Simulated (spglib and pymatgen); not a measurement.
## Zr₅In₃Ag in P6₃/mcm

```cif
data_Ag2In6Zr10
_chemical_formula_sum 'Zr10 In6 Ag2'
_space_group_name_H-M_alt 'P63/mcm'
_space_group_IT_number 193
_space_group_name_Hall '-P 6c 2'
_cell_length_a 8.75741
_cell_length_b 8.75741
_cell_length_c 5.97356
_cell_angle_alpha 90.000
_cell_angle_beta 90.000
_cell_angle_gamma 120.000
loop_
_atom_site_label
_atom_site_type_symbol
_atom_site_symmetry_multiplicity
_atom_site_Wyckoff_symbol
_atom_site_fract_x
_atom_site_fract_y
_atom_site_fract_z
_atom_site_occupancy
Zr1 Zr 6 g 0.29344 0.29344 0.25000 1
Zr2 Zr 4 d 0.33333 0.66667 0.00000 1
In1 In 6 g 0.36837 0.36837 0.75000 1
Ag1 Ag 2 b 0.00000 0.00000 0.00000 1
```

**Question.** Decompose the zone-centre vibrations into irreducible representations and say which are IR or Raman active.

**Answer.** Point group 6/mmm, 18 atoms in the primitive cell, 54 modes. Γ = 2A1g + 3A2g + B1g + 2B2g + 3E1g + 5E2g + 4A2u + 4B1u + 2B2u + 6E1u + 4E2u. Acoustic: A2u + E1u. IR active: 3A2u + 5E1u. Raman active: 2A1g + 3E1g + 5E2g. Silent: 3A2g + B1g + 2B2g + 4B1u + 2B2u + 4E2u. (Labels as in phonopy's character tables, standard setting.)

The structure is the DFT-relaxed one (GGA, GGA+U or r2SCAN) of Materials Project entry mp-1190397. By spglib and pymatgen, symprec 0.01 Å.
